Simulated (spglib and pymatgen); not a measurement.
Simulated powder pattern, Cu Kα, λ = 1.54184 Å (kinematic, ideal powder, no thermal factors, no anomalous dispersion; the 14 strongest lines at most, above 1 %, up to 2θ = 90°):

```json
[
 {"2θ (°)": "26.65", "I/Imax (%)": "7.8"},
 {"2θ (°)": "33.72", "I/Imax (%)": "48"},
 {"2θ (°)": "38.04", "I/Imax (%)": "49"},
 {"2θ (°)": "40.45", "I/Imax (%)": "100"},
 {"2θ (°)": "44.22", "I/Imax (%)": "35"},
 {"2θ (°)": "52.38", "I/Imax (%)": "11"},
 {"2θ (°)": "56.74", "I/Imax (%)": "6.1"},
 {"2θ (°)": "61.47", "I/Imax (%)": "5.7"},
 {"2θ (°)": "65.99", "I/Imax (%)": "16"},
 {"2θ (°)": "68.74", "I/Imax (%)": "44"},
 {"2θ (°)": "70.36", "I/Imax (%)": "16"},
 {"2θ (°)": "82.90", "I/Imax (%)": "20"},
 {"2θ (°)": "85.45", "I/Imax (%)": "5.8"},
 {"2θ (°)": "86.98", "I/Imax (%)": "5.5"}
]
```

Task: To which candidate does the pattern belong?
A) Sr2TaN3, C2/c (No. 15), a = 6.0225 Å, b = 11.2899 Å, c = 12.6189 Å, α = γ = 90.00°, β = 92.28°
B) Ta3NO6, Cm (No. 8), a = 20.7534 Å, b = 3.8602 Å, c = 11.9404 Å, α = γ = 90.00°, β = 120.00°
C) Ta4Co2N, Fd-3m, origin choice 1 (No. 227), a = b = c = 11.5874 Å, α = β = γ = 90.00°
D) Ta4Co2C, Fd-3m, origin choice 1 (No. 227), a = b = c = 11.6457 Å, α = β = γ = 90.00°

Result: C, Ta4Co2N, Fd-3m, origin choice 1 (No. 227), a = b = c = 11.5874 Å, α = β = γ = 90.00°

Other candidates: Ta3NO6, DFT-relaxed, Materials Project mp-1193678; Ta4Co2C, DFT-relaxed, Materials Project mp-1194051; Sr2TaN3, DFT-relaxed, Materials Project mp-17518.

The structure is the DFT-relaxed one (GGA, GGA+U or r2SCAN) of Materials Project entry mp-1193305. By spglib and pymatgen, symprec 0.01 Å.
